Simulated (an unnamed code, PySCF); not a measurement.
Process, species as SMILES: CO[SiH2]OC -> CO[SiH2][O] + [CH3] (CH3) (the C-O bond at the site shown breaks; other sites are not compared here)
Structures are relaxed separately at B3LYP-D3(BJ)/def2-TZVP in the unnamed code, one conformer each, not searched for the lowest. Frequencies are from the unnamed code or PySCF.

Wanted: bond dissociation energy (enthalpy at 298 K, with B3LYP-D3(BJ) rigid-rotor harmonic-oscillator terms), in kcal/mol. Cores are frozen in the correlated levels unless marked. Open shells are spin-unrestricted. No spin-orbit coupling. No relativistic terms. CBS(X,Y): correlation extrapolated as X^-3; Hartree-Fock from the larger set. [CCSD(T)-MP2]/basis is that difference in the basis named.

RI-MP2/CBS(cc-pV(T+d)Z,cc-pV(Q+d)Z)+[CCSD(T)-MP2]/cc-pV(T+d)Z (unnamed code) gives 94.9 kcal/mol.

### Question
Another calculation gave 93.1 kcal/mol. Which level was it?
A. CAM-B3LYP/def2-TZVPD (unnamed code)
B. wB97X-V/def2-TZVPD (unnamed code)
C. B3LYP/def2-TZVPD (unnamed code)
D. SVWN5/def2-TZVPD (unnamed code)

### Answer
B, wB97X-V/def2-TZVPD (unnamed code). The others give 85.2 (B3LYP), 89.0 (CAM-B3LYP), 108.7 (SVWN5) kcal/mol.
